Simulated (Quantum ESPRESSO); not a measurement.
RbAl(MoO4)2, space group P-3m1 (No. 164):

```xyz
12
Lattice="5.6537 0.0000 0.0000 -2.8268 4.8962 0.0000 0.0000 0.0000 7.4760" Properties=species:S:1:pos:R:3 pbc="T T T"
Rb     0.0000     0.0000     0.0000
Al     0.0000     0.0000     3.7380
Mo     0.0000     3.2641     2.0559
Mo     2.8268     1.6321     5.4201
O     -1.4895     4.1241     2.6126
O      4.3164     0.7721     4.8634
O      0.0000     1.5442     2.6126
O      2.8268     3.3521     4.8634
O      1.4895     4.1241     2.6126
O      1.3373     0.7721     4.8634
O      0.0000     3.2641     0.3058
O      2.8268     1.6321     7.1702
```
The cell comes from the Materials Project (a computed structure). It is RbAl(MoO4)2 in P-3m1; whether this form has been observed was not checked. Stability against distortions was not tested. Forces on the atoms reach 0.93 eV/Å at this level. The run has no spin polarisation.

| site | Wyckoff letter | site symmetry |
|---|---|---|
| Rb | a | -3m |
| Al | b | -3m |
| Mo | d | 3m |
| O1 | i | m |
| O2 | d | 3m |

Cores are frozen. Against all-electron runs on small test molecules, this scheme's |Vzz| missed by +6 % on Mo, −2 to +6 % on O. Rb had no test against all-electron runs.

Problem. Where does symmetry force the field gradient to vanish or to be axial, and what does PBE PAW (JTH datasets; density from pw.x of a modified build of Quantum ESPRESSO, gradients reconstructed from it by a script) give?

Solution. 
| site | by symmetry | Vzz (a.u.) | η_Q |
|---|---|---|---|
| Rb | axial, η = 0 (an axis of order 3 or more) | -0.428 | 0.00 |
| Al | axial, η = 0 (an axis of order 3 or more) | under 0.02 | – |
| Mo | axial, η = 0 (an axis of order 3 or more) | 0.303 | 0.00 |
| O1 | η is free | 0.431 | 0.38 |
| O2 | axial, η = 0 (an axis of order 3 or more) | 0.116 | 0.00 |
